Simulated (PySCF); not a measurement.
Gas-phase reaction: 2 InF₃ + 3 Br₂ ⇌ 2 InBr₃ + 3 F₂

Energies from PySCF (xtb for GFN2), thermal terms from the rigid-rotor harmonic-oscillator model, ideal gas at 1 bar. † marks an energy on the PBE0/def2-TZVP geometry and frequencies; other levels use their own. All species are closed-shell singlets. In: scalar-relativistic def2 core potential, no spin-orbit coupling. Br: all electrons, no relativistic terms.

r2SCAN/def2-TZVP† gives ΔH°(298 K) = 816 kJ.

### Question
What do GFN2-xTB, PBE0/def2-QZVP†, M06-2X/def2-TZVP† give?

### Answer
GFN2-xTB: 709 kJ; PBE0/def2-QZVP†: 845 kJ; M06-2X/def2-TZVP†: 853 kJ. For scale, ΔH°(298 K) is 816 kJ at this level, 831 kJ at ωB97M-V/def2-TZVP†, and runs from 709 to 882 kJ over the 18 levels computed.
